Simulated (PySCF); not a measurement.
Gas-phase reaction: S + H2S → 2 SH

Method: PySCF energies (xtb for GFN2) plus ideal-gas RRHO corrections (1 bar). 'Table' is the NASA 1993 thermochemical table (part measured, part estimated). † marks an energy on the PBE0/def2-TZVP geometry and frequencies; other levels use their own. MP2 and CCSD(T) freeze the core. 6-31G* has spherical d functions here. Open shells (unrestricted): S (multiplicity 3), SH (multiplicity 2); the rest are closed-shell singlets. GFN2 has no spin-polarisation term. Spin-orbit splitting is ignored; it lowers the true energy and changes the entropy of S, SH. MP2 isn't extrapolated to the basis-set limit. CCSD(T) isn't extrapolated to the basis-set limit. The table's entry may be an old estimate for SH (not checked at source).

```json
[
 {"level": "table", "ΔH°(298 K), kJ": "22.2"},
 {"level": "BLYP/def2-TZVP†", "ΔH°(298 K), kJ": "…"},
 {"level": "CCSD(T)/def2-SVP†", "ΔH°(298 K), kJ": "36.2"},
 {"level": "CCSD(T)/def2-TZVPP†", "ΔH°(298 K), kJ": "31.7"},
 {"level": "GFN2-xTB", "ΔH°(298 K), kJ": "…"},
 {"level": "HF/6-31G*", "ΔH°(298 K), kJ": "30.7"},
 {"level": "HF/def2-TZVP†", "ΔH°(298 K), kJ": "…"},
 {"level": "MP2/def2-TZVPP†", "ΔH°(298 K), kJ": "…"},
 {"level": "PBE/def2-SVP", "ΔH°(298 K), kJ": "21.4"},
 {"level": "PBE0/def2-SVP†", "ΔH°(298 K), kJ": "22.6"},
 {"level": "r2SCAN/def2-TZVP†", "ΔH°(298 K), kJ": "15.0"},
 {"level": "ωB97X-V/def2-TZVP†", "ΔH°(298 K), kJ": "20.7"}
]
```

### Question
Complete the blanks.

### Answer

- BLYP/def2-TZVP†, ΔH°(298 K), kJ: 16.3
- GFN2-xTB, ΔH°(298 K), kJ: -13.9
- HF/def2-TZVP†, ΔH°(298 K), kJ: 25.8
- MP2/def2-TZVPP†, ΔH°(298 K), kJ: 37.4
